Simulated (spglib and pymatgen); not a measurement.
# Bi$_{2}$BrClO$_{2}$: a form to analyse

The cell below is in an arbitrary setting: basis, origin, orientation and order of atoms are not standard.

```
CELL_PARAMETERS angstrom
      0.00000     3.94743     0.00000
      0.00000     0.00000     7.84878
      3.94743     0.00000     7.84878
ATOMIC_POSITIONS crystal
  Bi 0.50671 0.51692 0.42314
  Bi 0.00671 0.34140 0.92314
  Br 0.00671 0.81660 0.92314
  Cl 0.50671 0.01405 0.42314
  O  0.00671 0.67874 0.42314
  O  0.50671 0.17874 0.92314
```

Question: Determine the space group and list the independent atoms.

Answer: Tetragonal, point group 4mm, Pearson symbol tP6; the primitive cell holds 6 atoms. Sites, in one of the equivalent choices of origin:

Space group P4mm (No. 99); a = 3.9474 Å, b = 3.9474 Å, c = 7.8488 Å, α = 90.00°, β = 90.00°, γ = 90.00°

| atom | site | symmetry | x | y | z |
|---|---|---|---|---|---|
| Bi | 1b | 4mm | 0.5000 | 0.5000 | 0.8425 |
| Bi | 1a | 4mm | 0.0000 | 0.0000 | 0.1670 |
| Br | 1a | 4mm | 0.0000 | 0.0000 | 0.6422 |
| Cl | 1b | 4mm | 0.5000 | 0.5000 | 0.3396 |
| O | 2c | 2mm. | 0.0000 | 0.5000 | 0.0043 |

The structure is the DFT-relaxed one (GGA, GGA+U or r2SCAN) of Materials Project entry mp-1227332. By spglib and pymatgen, symprec 0.01 Å.
